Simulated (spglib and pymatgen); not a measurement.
Total pair distribution g(r) of the ideal crystal, all pairs weighted alike, broadened by a Gaussian of σ = 0.08 Å:

(r (Å), g(r)): (2.1, 0.00); (2.2, 0.02); (2.3, 0.49); (2.4, 2.36); (2.5, 2.85); (2.6, 1.50); (2.7, 1.70); (2.8, 2.36); (2.9, 1.92); (3.0, 0.74); (3.1, 0.13); (3.2, 0.55); (3.3, 1.51); (3.4, 0.93); (3.5, 0.13); (3.6, 0.01); (3.7, 0.06); (3.8, 0.54); (3.9, 1.90); (4.0, 3.26); (4.1, 2.01); (4.2, 0.52); (4.3, 0.06); (4.4, 0.00); (4.5, 0.04); (4.6, 0.58); (4.7, 2.29); (4.8, 2.91); (4.9, 1.72); (5.0, 0.69); (5.1, 0.39); (5.2, 0.81); (5.3, 0.72); (5.4, 0.53); (5.5, 0.97); (5.6, 1.56); (5.7, 1.03); (5.8, 0.37); (5.9, 0.07); (6.0, 0.15)

**Question.** Which structure gives this pair distribution?
A. ZnPS3, C2/m (No. 12), a = 6.0108 Å, b = 10.4102 Å, c = 7.4926 Å, α = γ = 90.00°, β = 105.37°
B. MgZnCu, Imma (No. 74), a = 4.9951 Å, b = 5.0561 Å, c = 7.0589 Å, α = β = γ = 90.00°
C. Mg2ZnP2, P3m1 (No. 156), a = b = 4.0141 Å, c = 6.5439 Å, α = β = 90.00°, γ = 120.00°
D. Mg2P2O7, C2/m (No. 12), a = 6.4403 Å, b = 8.2769 Å, c = 4.4980 Å, α = γ = 90.00°, β = 103.53°

**Answer.** C, Mg2ZnP2, P3m1 (No. 156), a = b = 4.0141 Å, c = 6.5439 Å, α = β = 90.00°, γ = 120.00°

Other candidates: Mg2P2O7, DFT-relaxed, Materials Project mp-5427; MgZnCu, DFT-relaxed, Materials Project mp-1221951; ZnPS3, DFT-relaxed, Materials Project mp-3342.

The structure is the DFT-relaxed one (GGA, GGA+U or r2SCAN) of Materials Project entry mp-1222129. Analysis: spglib and pymatgen, 0.01 Å.
